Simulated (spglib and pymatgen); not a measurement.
This cell was written in a non-standard basis with a shifted origin.

```cif
data_F6MnZn
_chemical_formula_sum 'F6 Mn1 Zn1'
_space_group_name_H-M_alt 'P 1'
_space_group_IT_number 1
_cell_length_a 7.19140
_cell_length_b 5.26132
_cell_length_c 5.26132
_cell_angle_alpha 124.463
_cell_angle_beta 137.022
_cell_angle_gamma 42.978
loop_
_space_group_symop_operation_xyz
  'x, y, z'
loop_
_atom_site_label
_atom_site_type_symbol
_atom_site_fract_x
_atom_site_fract_y
_atom_site_fract_z
_atom_site_occupancy
F1 F 0.31408 0.82040 0.15182 1
F2 F 0.58165 0.15475 0.75374 1
F3 F 0.78391 0.21509 0.48956 1
F4 F 0.44956 0.81701 0.75713 1
F5 F 0.91600 0.55283 0.48617 1
F6 F 0.05148 0.54944 0.09148 1
Mn1 Mn 0.68278 0.68492 0.62165 1
Zn1 Zn 0.18278 0.68492 0.62165 1
```

### Question
Determine the space group and list the independent atoms.

### Answer
Trigonal, point group -3, Pearson symbol hR8; the primitive cell holds 8 atoms. Sites, in one of the equivalent choices of origin:

Space group R-3, hexagonal axes (No. 148); a = b = 4.903 Å, c = 13.305 Å, α = β = 90.00°, γ = 120.00°

| atom | site | symmetry | x | y | z |
|---|---|---|---|---|---|
| Mn | 3a | -3. | 0.0000 | 0.0000 | 0.0000 |
| Zn | 3b | -3. | 0.0000 | 0.0000 | 0.5000 |
| F | 18f | 1 | 0.0223 | 0.3121 | 0.0789 |

Coordinates from mp-1386276 of the Materials Project (computed, not measured). By spglib and pymatgen, symprec 0.01 Å.
